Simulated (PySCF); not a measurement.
Gas-phase reaction: 4 C4H10 (n-butane) → 4 C3H8 + C4H8 (cis-2-butene)

Computed with PySCF (xtb for GFN2) and rigid-rotor harmonic-oscillator thermochemistry at 1 bar. Table values come from the NASA 1993 polynomials. S°(298 K) at PBE0/def2-TZVP differs from the NASA 1993 table for C4H10 (n-butane) (-9 J/mol/K), C4H8 (cis-2-butene) (-6 J/mol/K); whether the harmonic model or the table's entry is off was not settled. † marks an energy on the PBE0/def2-TZVP geometry and frequencies; other levels use their own. MP2 and CCSD(T) freeze the core. All species are closed-shell singlets. MP2 isn't extrapolated to the basis-set limit; its ΔH°(298 K) is 97.0 kJ in def2-SVP and 87.8 kJ in def2-TZVPP. CCSD(T) isn't extrapolated to the basis-set limit. The harmonic model lacks anharmonicity and excited electronic states, which grow with temperature; levels with a mode under 35 cm⁻¹ are left out. Internal rotation in C4H10 (n-butane), C3H8, C4H8 (cis-2-butene) is treated as a harmonic vibration of one conformer, which makes the entropy rough. The table's entry may be an old estimate for C4H8 (cis-2-butene) (not checked at source).

```json
[
 {"level": "table", "ΔH°(298 K), kJ": "77.0", "minus table": "-", "ΔG°(1000 K), kJ": "-55.5"},
 {"level": "CCSD(T)/def2-SVP†", "ΔH°(298 K), kJ": "88.4", "minus table": "11.4", "ΔG°(1000 K), kJ": "-77.5"},
 {"level": "GFN2-xTB", "ΔH°(298 K), kJ": "110.5", "minus table": "33.5", "ΔG°(1000 K), kJ": "-63.3"},
 {"level": "HF/def2-TZVP†", "ΔH°(298 K), kJ": "54.7", "minus table": "-22.3", "ΔG°(1000 K), kJ": "-111.3"},
 {"level": "MP2/def2-SVP†", "ΔH°(298 K), kJ": "97.0", "minus table": "20.0", "ΔG°(1000 K), kJ": "-69.0"},
 {"level": "PBE/def2-TZVP†", "ΔH°(298 K), kJ": "66.6", "minus table": "-10.4", "ΔG°(1000 K), kJ": "-99.4"},
 {"level": "r2SCAN/def2-TZVP†", "ΔH°(298 K), kJ": "76.7", "minus table": "-0.3", "ΔG°(1000 K), kJ": "-89.3"},
 {"level": "ωB97M-V/def2-TZVP†", "ΔH°(298 K), kJ": "81.9", "minus table": "4.9", "ΔG°(1000 K), kJ": "-84.1"},
 {"level": "ωB97X-V/def2-TZVP†", "ΔH°(298 K), kJ": "90.0", "minus table": "13.0", "ΔG°(1000 K), kJ": "-76.0"}
]
```
